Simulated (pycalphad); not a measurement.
## Phase fractions of Ta-2.61Al (at.%)

CALPHAD calculation (pycalphad, COST 507 light-alloy database (1999)), 1 atm. No gas phase is included, though pure Al would boil below 2777 °C. The data set is of 1999 and partly superseded. Amounts are mole fractions of atoms. Kinetics are ignored, which matters at the lower temperatures.

| T (°C) | bcc | liquid | SIGMA |
|---|---|---|---|
| 2777 | 0.916 | 0.084 | - |
| 2677 | 0.982 | 0.018 | - |
| 2577 | 1.000 | - | - |
| 1077 | 1.000 | - | - |
| 977 | 0.996 | - | 0.004 |
| 877 | 0.974 | - | 0.026 |
| 777 | 0.956 | - | 0.044 |
| 677 | 0.941 | - | 0.059 |
| 577 | 0.928 | - | 0.072 |
| 477 | 0.918 | - | 0.082 |
| 377 | 0.911 | - | 0.089 |
| 277 | 0.906 | - | 0.094 |

Database names, with the compositions (at.%) that they take in these runs: SIGMA: Ta 73 Al 27.
